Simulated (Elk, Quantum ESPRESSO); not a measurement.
A Quantum ESPRESSO input for a self-consistent single point of FeSi₂ (P1, 3 atoms in the cell) (DFT, LDA (PZ), plane waves, GBRV 1.5 ultrasoft (LDA) pseudopotentials):

```fortran
&CONTROL
   calculation = 'scf'
   prefix = 'scf'
   outdir = './tmp/'
   pseudo_dir = './'
   tprnfor = .true.
   tstress = .true.
/
&SYSTEM
   ibrav = 0
   nat = 3
   ntyp = 2
   ecutwfc = 50
   ecutrho = 400
   occupations = 'smearing'
   smearing = 'gaussian'
   degauss = 0.0073499
/
&ELECTRONS
   conv_thr = 1.0d-10
   mixing_beta = 0.4
/
ATOMIC_SPECIES
Fe    55.8450  fe_lda_v1.5.uspp.F.UPF
Si    28.0850  si_lda_v1.uspp.F.UPF
ATOMIC_POSITIONS {angstrom}
Fe    0.01587572    0.02092780    0.07568195
Si    1.35743969    1.39345809    3.57669754
Si    1.25250659    1.21143611    1.35039351
K_POINTS {automatic}
9 9 5  0 0 0
CELL_PARAMETERS {angstrom}
   2.62582200     0.00000000     0.00000000
   0.00000000     2.62582200     0.00000000
   0.00000000     0.00000000     5.00277300
```

Question: Write the same calculation as an input for Elk.

Answer: This is the input that was run; spellings and numerical settings could be chosen otherwise.

```
tasks
  0

rgkmax
  7.5

gmaxvr
  16.0

nxlo
  2

lorbcnd
  .true.

lmaxi
  3

stype
  0

swidth
  0.00367493

maxscl
  100

scale
  4.962084432

avec
    1.0000000000    0.0000000000    0.0000000000
    0.0000000000    1.0000000000    0.0000000000
    0.0000000000    0.0000000000    1.9052216792

atoms
  2
  'Fe.in'
  1
  0.0060460000  0.0079700000  0.0151280000    0.0 0.0 0.0
  'Si.in'
  2
  0.5169580000  0.5306750000  0.7149430000    0.0 0.0 0.0
  0.4769960000  0.4613550000  0.2699290000    0.0 0.0 0.0

ngridk
  9 9 5
```

Basis settings and potentials, where a program has them, do not carry over. This input uses DFT, LDA (PW92), all-electron FP-LAPW, Elk's shipped species files, APW+lo basis with extra local orbitals. LDA parametrisations can differ slightly between programs.

The starting cell comes from a database of computed structures (which also holds hypothetical and non-ambient phases and stackings), without a prior relaxation at this level. Its atoms were displaced at random from the sites of space group no. 123. For this run, on top of that: lattice scaled by 0.98.
